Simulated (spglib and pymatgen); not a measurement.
Space group I4₁md (No. 109); a = 4.2678 Å, b = 4.2678 Å, c = 14.6549 Å, α = 90.00°, β = 90.00°, γ = 90.00°

```json
[
 {"atom": "Nd", "site": "4a", "symmetry": "2mm.", "x": "0.0000", "y": "0.0000", "z": "0.6685"},
 {"atom": "Al", "site": "4a", "symmetry": "2mm.", "x": "0.0000", "y": "0.0000", "z": "0.0846"},
 {"atom": "Ge", "site": "4a", "symmetry": "2mm.", "x": "0.0000", "y": "0.0000", "z": "0.2506"}
]
```

Question: Describe the stacking of atomic layers parallel to (100) and the surface mesh of an ideal cut.

Answer: Surface mesh 4.268 Å × 14.655 Å, angle 90.0°, area 62.54 Å². The stacking repeats (up to a lateral shift) every 2.134 Å. Layers (atoms within 0.1 Å grouped), per mesh:

| layer | height (Å) | atoms | gap to next (Å) |
|---|---|---|---|
| 1 | 0.00 | Al2 Ge2 Nd2 | 2.13 |

The structure is the DFT-relaxed one (GGA, GGA+U or r2SCAN) of Materials Project entry mp-1206852. Worked out with spglib and pymatgen to 0.01 Å.
